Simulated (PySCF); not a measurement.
Gas-phase reaction: 2 HCN + 3 C2H6 → 2 N + 2 C4H10 (n-butane)

Method: PySCF energies plus ideal-gas RRHO corrections (1 bar). 'Table' is the NASA 1993 thermochemical table (part measured, part estimated). S°(298 K) at PBE0/def2-TZVP differs from the NASA 1993 table for C4H10 (n-butane) (-9 J/mol/K); whether the harmonic model or the table's entry is off was not settled. † marks an energy on the PBE0/def2-TZVP geometry and frequencies. MP2 freezes the core. Open shells (unrestricted): N (multiplicity 4); the rest are closed-shell singlets. MP2 isn't extrapolated to the basis-set limit; its ΔH°(298 K) is 627.8 kJ in def2-SVP and 683.4 kJ in def2-TZVPP. The harmonic model lacks anharmonicity and excited electronic states, which grow with temperature; levels with a mode under 35 cm⁻¹ are left out. Internal rotation in C2H6, C4H10 (n-butane) is treated as a harmonic vibration of one conformer, which makes the entropy rough.

log10 K (1 bar standard state):

```json
[
 {"T (K)": "800", "table": "-52.4", "BLYP/def2-TZVP†": "-61.8", "M06-2X/def2-TZVP†": "-52.8", "MP2/def2-TZVPP†": "-53.7", "PBE/def2-TZVP†": "-57.9"},
 {"T (K)": "1000", "table": "-43.4", "BLYP/def2-TZVP†": "-51.1", "M06-2X/def2-TZVP†": "-43.9", "MP2/def2-TZVPP†": "-44.6", "PBE/def2-TZVP†": "-48.0"},
 {"T (K)": "1200", "table": "-37.3", "BLYP/def2-TZVP†": "-43.9", "M06-2X/def2-TZVP†": "-37.9", "MP2/def2-TZVPP†": "-38.5", "PBE/def2-TZVP†": "-41.3"},
 {"T (K)": "2000", "table": "-25.0", "BLYP/def2-TZVP†": "-29.3", "M06-2X/def2-TZVP†": "-25.7", "MP2/def2-TZVPP†": "-26.0", "PBE/def2-TZVP†": "-27.7"},
 {"T (K)": "2500", "table": "-21.3", "BLYP/def2-TZVP†": "-24.8", "M06-2X/def2-TZVP†": "-21.9", "MP2/def2-TZVPP†": "-22.2", "PBE/def2-TZVP†": "-23.5"}
]
```
Ten kJ in ΔG° is worth 0.65 decades in K at 800 K and 0.21 at 2500 K.
